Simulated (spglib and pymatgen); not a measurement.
```yaml
crystal:
  lattice:
    - [0.00000, 4.33671, 4.33671]
    - [4.33671, 0.00000, 4.33671]
    - [4.33671, 4.33671, 0.00000]
  atoms:
    - { symbol: Ba, position: [0.75000, 0.75000, 0.75000] }
    - { symbol: Ba, position: [0.25000, 0.25000, 0.25000] }
    - { symbol: Sr, position: [0.00000, 0.00000, 0.00000] }
    - { symbol: Ir, position: [0.50000, 0.50000, 0.50000] }
    - { symbol: O, position: [0.72477, 0.27523, 0.27523] }
    - { symbol: O, position: [0.27523, 0.72477, 0.72477] }
    - { symbol: O, position: [0.27523, 0.72477, 0.27523] }
    - { symbol: O, position: [0.72477, 0.27523, 0.72477] }
    - { symbol: O, position: [0.27523, 0.27523, 0.72477] }
    - { symbol: O, position: [0.72477, 0.72477, 0.27523] }
```

Problem. Compute the reciprocal basis b1, b2, b3 (a_i·b_j = 2π δ_ij).

Solution. rows in 1/Å:
```
-0.7244   0.7244   0.7244
 0.7244  -0.7244   0.7244
 0.7244   0.7244  -0.7244
```

Zone volume 1.521 Å⁻³.

Problem. Reduce the Γ-centred 7×7×7 Monkhorst–Pack mesh by symmetry and time reversal: how many points are left?

Solution. 20 of 343.

Problem. Which high-symmetry points and path would a band plot use?

Solution. This is not unique; one that fits is the path of Hinuma et al. (seekpath, lattice type cF2): Γ–X, X–U, K–Γ, Γ–L, L–W, W–X.

```tsv
point	k1	k2	k3
Γ	0.0000	0.0000	0.0000
X	0.5000	0.0000	0.5000
U	0.6250	0.2500	0.6250
K	0.3750	0.3750	0.7500
L	0.5000	0.5000	0.5000
W	0.5000	0.2500	0.7500
```

Structure: Materials Project mp-9115, relaxed with DFT. (spglib and pymatgen; tolerance 0.01 Å.)
